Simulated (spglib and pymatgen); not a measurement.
Space group Fd-3m, origin choice 1 (No. 227); a = b = c = 11.6876 Å, α = β = γ = 90.00°

| atom | site | symmetry | x | y | z |
|---|---|---|---|---|---|
| Nb | 16c | .-3m | 0.1250 | 0.1250 | 0.1250 |
| Nb | 48f | 2.mm | 0.0000 | 0.0000 | 0.3127 |
| Co | 32e | .3m | 0.3298 | 0.3298 | 0.3298 |
| C | 16d | .-3m | 0.6250 | 0.6250 | 0.6250 |

Primitive lattice vectors (Å):
```
0.0000  5.8438  5.8438
5.8438  0.0000  5.8438
5.8438  5.8438  0.0000
```

### Question
Give the reciprocal lattice vectors (with 2π) and the volume of the Brillouin zone.

### Answer
rows in 1/Å:
```
-0.5376   0.5376   0.5376
 0.5376  -0.5376   0.5376
 0.5376   0.5376  -0.5376
```

Zone volume 0.6215 Å⁻³.

### Question
How many irreducible k-points remain of a Γ-centred 4×4×4 mesh, with time reversal?

### Answer
8 of 64.

Structure: Materials Project mp-1193683, relaxed with DFT. (spglib and pymatgen; tolerance 0.01 Å.)
